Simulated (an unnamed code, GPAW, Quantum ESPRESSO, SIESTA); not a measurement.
# One structure in several programs: Li₂MgZrO₄ (P1, 8 atoms in the cell)

Self-consistent single point.

```xyz
8
Lattice="-2.1312 2.1312 4.5214 2.1312 -2.1312 4.5214 2.1312 2.1312 -4.5214" Properties=species:S:1:pos:R:3 pbc="T T T"
Li    -0.0195     0.0391     4.5295
Li    -0.0103     2.0975     2.2237
Mg     2.1033     0.0237     2.2451
Zr     0.0103     0.0191    -0.0419
O      0.0203    -0.0216     6.9559
O     -0.0221    -0.0193     2.0695
O      2.1502    -0.0229     0.1754
O      2.1615     0.0156     4.4499
```

Shared settings, as the unnamed code writes them: kpoints.mp_grid.grid = 3 3 3; scf.occupations.method = fermi_dirac; scf.occupations.width = 0.05 eV. Potentials and cutoffs stand in the table.

| code | model | pressure (GPa) | largest force (eV/Å) | gap on the mesh (eV) | cutoff |
|---|---|---|---|---|---|
| Quantum ESPRESSO | LDA (PZ), GBRV 1.5 ultrasoft (LDA) pseudopotentials | -10.09 | 0.861 | 3.160 | 40 Ry |
| unnamed code | LDA (PW92), PAW files made with PBE | -10.84 | 0.853 | 3.158 | default |
| GPAW | LDA (Perdew-Wang 92), GPAW PAW datasets LDA (gpaw-data 1.0.1) | – | 0.825 | 3.148 | 950 eV |
| SIESTA | LDA PW92, numerical atomic orbitals DZP, PseudoDojo LDA standard norm-conserving potentials (rewritten from UPF to PSML) | -9.71 | 0.948 | 2.972 | grid 400 Ry |

Size of the force on each atom (eV/Å): Sizes of forces hide their directions.

```tsv
code	Li1	Li2	Mg3	Zr4	O5	O6	O7	O8
Quantum ESPRESSO	0.103	0.191	0.302	0.861	0.395	0.359	0.454	0.540
unnamed code	0.101	0.192	0.299	0.853	0.415	0.369	0.447	0.541
GPAW	0.119	0.188	0.301	0.825	0.586	0.461	0.460	0.567
SIESTA	0.112	0.189	0.333	0.948	0.241	0.292	0.421	0.590
```

A dash marks a value that a program does not give, or that is left out as unsure.

Gaps are read on the mesh. Another mesh or the band path gives a smaller gap, so these values are not converged in the mesh.

The spread over the programs that give each value: pressure within 1.13 GPa; largest force within 0.123 eV/Å; gap on the mesh within 0.188 eV.

SIESTA uses small atom-centred bases, whose incompleteness enters pressures, forces and empty levels differently from a plane-wave cutoff. The unnamed code's pressure is given at a fixed set of plane waves, as the other plane-wave codes print theirs; with its correction for the finite basis it is -10.34 GPa (the shift of 0.50 GPa shows how far the cutoff is from converged). The pressure of GPAW is left out: its cutoff lies under the one at which its stress was checked. The same LDA comes in different parametrisations, which differ slightly. In the gap, SIESTA (by 0.186) lies more than 0.12 eV from the median of the plane-wave programs. In the force vectors, GPAW (by 0.187) and SIESTA (by 0.406) lie more than 0.08 eV/Å from the median of the plane-wave programs.

On the base mesh (4 4 5) the same programs gave: the unnamed code pressure -10.87 GPa, gap on the mesh 3.053 eV; Quantum ESPRESSO pressure -10.12 GPa, gap on the mesh 3.051 eV; GPAW gap on the mesh 3.026 eV; SIESTA pressure -9.74 GPa, gap on the mesh 2.863 eV.

The values differ from the base mesh's, so the mesh still matters here: the table compares the programs at equal settings.

The starting cell comes from a database of computed structures (which also holds hypothetical and non-ambient phases and stackings), without a prior relaxation at this level. Its atoms were displaced at random from the sites of space group no. 119.

Left out of this page: CP2K (on another mesh).

Keys are those of the unnamed code.
